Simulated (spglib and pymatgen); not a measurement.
Space group R-3m, hexagonal axes (No. 166); a = b = 3.526 Å, c = 18.275 Å, α = β = 90.00°, γ = 120.00°

```csv
atom,site,symmetry,x,y,z
Fe,3a,-3m,0.0000,0.0000,0.0000
Cl,6c,3m,0.0000,0.0000,0.2579
```

**Question.** List the spots of the zero-order Laue zone for the beam along [100].

**Answer.** one of each Friedel pair, out to 0.71 1/Å (kinematic intensities, thin crystal, no double diffraction; above 0.5 % of the strongest):

```csv
hkl,g (1/Å),d (Å),I (%)
003,0.164,6.092,58
006,0.328,3.046,6.4
0 1 -1,0.332,3.012,16
012,0.345,2.896,7.6
0 1 -4,0.394,2.539,100
015,0.427,2.344,4.3
009,0.492,2.031,0.8
0 1 -7,0.504,1.984,23
018,0.547,1.829,50
0 1 -10,0.638,1.568,0.9
0 0 12,0.657,1.523,29
021,0.657,1.522,4.7
0 2 -2,0.664,1.506,1.6
0 1 11,0.685,1.459,16
024,0.691,1.448,31
0 2 -5,0.710,1.409,1.9
```

The structure is the DFT-relaxed one (GGA, GGA+U or r2SCAN) of Materials Project entry mp-23229. By spglib and pymatgen, symprec 0.01 Å.
